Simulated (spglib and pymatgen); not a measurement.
```cif
data_Bi2Ce4O4
_chemical_formula_sum 'Ce4 Bi2 O4'
_space_group_name_H-M_alt 'I4/mmm'
_space_group_IT_number 139
_space_group_name_Hall '-I 4 2'
_cell_length_a 4.01950
_cell_length_b 4.01950
_cell_length_c 13.29684
_cell_angle_alpha 90.000
_cell_angle_beta 90.000
_cell_angle_gamma 90.000
loop_
_atom_site_label
_atom_site_type_symbol
_atom_site_symmetry_multiplicity
_atom_site_Wyckoff_symbol
_atom_site_fract_x
_atom_site_fract_y
_atom_site_fract_z
_atom_site_occupancy
Ce1 Ce 4 e 0.00000 0.00000 0.34024 1
Bi1 Bi 2 a 0.00000 0.00000 0.00000 1
O1 O 4 d 0.00000 0.50000 0.25000 1
```

Question: Describe the stacking of atomic layers parallel to (100) and the surface mesh of an ideal cut.

Answer: Surface mesh 4.019 Å × 13.297 Å, angle 90.0°, area 53.45 Å². The stacking repeats (up to a lateral shift) every 2.010 Å. Layers (atoms within 0.1 Å grouped), per mesh:

| layer | height (Å) | atoms | gap to next (Å) |
|---|---|---|---|
| 1 | 0.00 | Bi Ce2 O2 | 2.01 |

Coordinates from mp-23003 of the Materials Project (computed, not measured). (spglib and pymatgen; tolerance 0.01 Å.)
